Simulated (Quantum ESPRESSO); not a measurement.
Cs$_{2}$RbAlCl$_{6}$, space group Fm-3m (No. 225):

```yaml
crystal:
  lattice:
    - [0.00000, 5.49843, 5.49843]
    - [5.49843, 0.00000, 5.49843]
    - [5.49843, 5.49843, 0.00000]
  atoms:
    - { symbol: Cs, position: [0.75000, 0.75000, 0.75000] }
    - { symbol: Cs, position: [0.25000, 0.25000, 0.25000] }
    - { symbol: Rb, position: [0.50000, 0.50000, 0.50000] }
    - { symbol: Al, position: [0.00000, 0.00000, 0.00000] }
    - { symbol: Cl, position: [0.78610, 0.21390, 0.21390] }
    - { symbol: Cl, position: [0.21390, 0.78610, 0.78610] }
    - { symbol: Cl, position: [0.21390, 0.78610, 0.21390] }
    - { symbol: Cl, position: [0.78610, 0.21390, 0.78610] }
    - { symbol: Cl, position: [0.21390, 0.21390, 0.78610] }
    - { symbol: Cl, position: [0.78610, 0.78610, 0.21390] }
```
Geometry: a computed entry of the Materials Project; it was not checked against measured cells. It is Cs2RbAlCl6 in Fm-3m; whether this form has been observed was not checked. Stability against distortions was not tested.

```json
[
 {"site": "Cs", "Wyckoff letter": "c", "site symmetry": "-43m"},
 {"site": "Rb", "Wyckoff letter": "b", "site symmetry": "m-3m"},
 {"site": "Al", "Wyckoff letter": "a", "site symmetry": "m-3m"},
 {"site": "Cl", "Wyckoff letter": "e", "site symmetry": "4mm"}
]
```

Cores are frozen. Against all-electron runs on small test molecules, this scheme's |Vzz| missed by −3 to −9 % on Cl.

Problem. Where does symmetry force the field gradient to vanish or to be axial, and what does a PBE PAW density (pw.x of a modified build of Quantum ESPRESSO, JTH datasets) with the all-electron reconstruction of Petrilli and co-workers give?

Solution. 
```json
[
 {"site": "Cs", "by symmetry": "vanishes (cubic site)", "Vzz (a.u.)": "0", "η_Q": "–"},
 {"site": "Rb", "by symmetry": "vanishes (cubic site)", "Vzz (a.u.)": "0", "η_Q": "–"},
 {"site": "Al", "by symmetry": "vanishes (cubic site)", "Vzz (a.u.)": "0", "η_Q": "–"},
 {"site": "Cl", "by symmetry": "axial, η = 0 (an axis of order 3 or more)", "Vzz (a.u.)": "1.095", "η_Q": "0.00"}
]
```
